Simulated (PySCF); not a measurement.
Positional isomers: butadiene amino+boryl. Isolated molecules, 0 K electronic values unless said otherwise. One relaxed conformer stands for each flexible species; it need not be the lowest. Strings in code marks are SMILES.

Calculation: PBE-D3(BJ)/def2-TZVP // PBE0-D4/def2-TZVP in PySCF. All candidates: neutral, multiplicity 1. Delta-SCF ions had no search for a lower state. Excitations are Tamm–Dancoff values on a coarser integration grid. The basis has no diffuse functions, so Rydberg states are missing or too high.

```yaml
HOMO–LUMO gap: 2.05 eV
brightest of the four lowest singlets (TDA): 4.78 eV
vertical ionisation energy (Delta-SCF): 7.58 eV
```

**Question.** Identify which member has these values.
A. `B/C(N)=C/C=C`
B. `B/C=C/C=C/N`
C. `B/C=C(/N)C=C`
D. `BC(=C)/C=C\N`

**Answer.** D, `BC(=C)/C=C\N`. The others give `B/C=C(/N)C=C`: 3.02 eV, 4.36 eV, 8.41 eV; `B/C=C/C=C/N`: 2.81 eV, 4.57 eV, 7.78 eV; `B/C(N)=C/C=C`: 2.08 eV, 3.40 eV, 7.77 eV
